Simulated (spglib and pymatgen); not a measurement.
CeSi$_{2}$Ni$_{9}$: a form to analyse

Space group I4₁/amd, origin choice 1 (No. 141); a = b = 9.771 Å, c = 6.154 Å, α = β = γ = 90.00°

| atom | site | symmetry | x | y | z |
|---|---|---|---|---|---|
| Ce | 4b | -4m2 | 0.0000 | 0.0000 | 0.5000 |
| Si | 8c | .2/m. | 0.0000 | 0.2500 | 0.1250 |
| Ni | 4a | -4m2 | 0.0000 | 0.0000 | 0.0000 |
| Ni | 32i | 1 | 0.2027 | 0.1241 | 0.1884 |

Task: Compute the powder pattern for neutron radiation (λ = 1.5401 Å).

Result: Simulated powder pattern, neutron, λ = 1.5401 Å (kinematic, ideal powder, no thermal factors, coherent scattering alone; the 30 strongest lines at most, above 1 %, up to 2θ = 90°):

```json
[
 {"2θ (°)": "17.01", "d (Å)": "5.207", "I/Imax (%)": "6.4", "hkl": "(101)"},
 {"2θ (°)": "18.14", "d (Å)": "4.886", "I/Imax (%)": "16", "hkl": "(200)"},
 {"2θ (°)": "24.96", "d (Å)": "3.563", "I/Imax (%)": "8.6", "hkl": "(211)"},
 {"2θ (°)": "34.41", "d (Å)": "2.604", "I/Imax (%)": "6.9", "hkl": "(202)"},
 {"2θ (°)": "36.18", "d (Å)": "2.480", "I/Imax (%)": "4.9", "hkl": "(321)"},
 {"2θ (°)": "41.27", "d (Å)": "2.185", "I/Imax (%)": "48", "hkl": "(420)"},
 {"2θ (°)": "41.36", "d (Å)": "2.180", "I/Imax (%)": "55", "hkl": "(312)"},
 {"2θ (°)": "45.11", "d (Å)": "2.008", "I/Imax (%)": "17", "hkl": "(103)"},
 {"2θ (°)": "47.47", "d (Å)": "1.913", "I/Imax (%)": "24", "hkl": "(402)"},
 {"2θ (°)": "48.84", "d (Å)": "1.863", "I/Imax (%)": "100", "hkl": "(431)+(501)"},
 {"2θ (°)": "49.00", "d (Å)": "1.857", "I/Imax (%)": "27", "hkl": "(213)"},
 {"2θ (°)": "51.22", "d (Å)": "1.781", "I/Imax (%)": "28", "hkl": "(422)"},
 {"2θ (°)": "52.67", "d (Å)": "1.736", "I/Imax (%)": "19", "hkl": "(303)"},
 {"2θ (°)": "62.65", "d (Å)": "1.481", "I/Imax (%)": "13", "hkl": "(541)"},
 {"2θ (°)": "63.10", "d (Å)": "1.472", "I/Imax (%)": "7.0", "hkl": "(532)"},
 {"2θ (°)": "66.45", "d (Å)": "1.405", "I/Imax (%)": "5.0", "hkl": "(224)"},
 {"2θ (°)": "68.90", "d (Å)": "1.361", "I/Imax (%)": "11", "hkl": "(701)"},
 {"2θ (°)": "75.30", "d (Å)": "1.261", "I/Imax (%)": "38", "hkl": "(552)+(712)"},
 {"2θ (°)": "77.94", "d (Å)": "1.224", "I/Imax (%)": "9.5", "hkl": "(543)"},
 {"2θ (°)": "78.19", "d (Å)": "1.221", "I/Imax (%)": "7.3", "hkl": "(105)"},
 {"2θ (°)": "79.86", "d (Å)": "1.200", "I/Imax (%)": "21", "hkl": "(514)"},
 {"2θ (°)": "80.72", "d (Å)": "1.189", "I/Imax (%)": "31", "hkl": "(741)+(811)"},
 {"2θ (°)": "83.95", "d (Å)": "1.151", "I/Imax (%)": "11", "hkl": "(305)"},
 {"2θ (°)": "85.42", "d (Å)": "1.135", "I/Imax (%)": "17", "hkl": "(802)"},
 {"2θ (°)": "85.60", "d (Å)": "1.133", "I/Imax (%)": "36", "hkl": "(534)"},
 {"2θ (°)": "86.45", "d (Å)": "1.124", "I/Imax (%)": "12", "hkl": "(831)"},
 {"2θ (°)": "86.57", "d (Å)": "1.123", "I/Imax (%)": "12", "hkl": "(723)"},
 {"2θ (°)": "86.81", "d (Å)": "1.121", "I/Imax (%)": "12", "hkl": "(325)"},
 {"2θ (°)": "89.64", "d (Å)": "1.092", "I/Imax (%)": "31", "hkl": "(840)"},
 {"2θ (°)": "89.88", "d (Å)": "1.090", "I/Imax (%)": "7.2", "hkl": "(624)"}
]
```

The structure is the DFT-relaxed one (GGA, GGA+U or r2SCAN) of Materials Project entry mp-1191823. (spglib and pymatgen; tolerance 0.01 Å.)
